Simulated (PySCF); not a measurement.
Gas-phase reaction: HSiNH2 ⇌ NH2 + SiH

Computed with PySCF (xtb for GFN2) and rigid-rotor harmonic-oscillator thermochemistry at 1 bar. † marks an energy on the PBE0/def2-TZVP geometry and frequencies; other levels use their own. MP2 and CCSD(T) freeze the core. 6-31G* has spherical d functions here. Open shells (unrestricted): NH2 (multiplicity 2), SiH (multiplicity 2); the rest are closed-shell singlets. GFN2 has no spin-polarisation term. Spin-orbit splitting is ignored; it lowers the true energy and changes the entropy of SiH. B3LYP is the form with VWN-RPA correlation. HSiNH2: computed as isolated molecules; such fragments, hydroxides, amides, oligomers or adducts are transient or little studied in the gas. MP2 isn't extrapolated to the basis-set limit. CCSD(T) isn't extrapolated to the basis-set limit.

```tsv
level	ΔH°(298 K), kJ
B3LYP/6-31G*	421
BLYP/def2-TZVP†	425
CCSD(T)/def2-SVP†	?
GFN2-xTB	?
HF/6-31G*	296
MP2/def2-SVP†	?
PBE/def2-TZVP†	445
PBE0/def2-QZVP†	434
PBE0/def2-SVP†	?
ωB97M-V/def2-TZVP†	455
ωB97X-V/def2-TZVP†	447
```

### Question
What belongs in the gaps?

### Answer

- CCSD(T)/def2-SVP†, ΔH°(298 K), kJ: 415
- GFN2-xTB, ΔH°(298 K), kJ: 530
- MP2/def2-SVP†, ΔH°(298 K), kJ: 440
- PBE0/def2-SVP†, ΔH°(298 K), kJ: 437
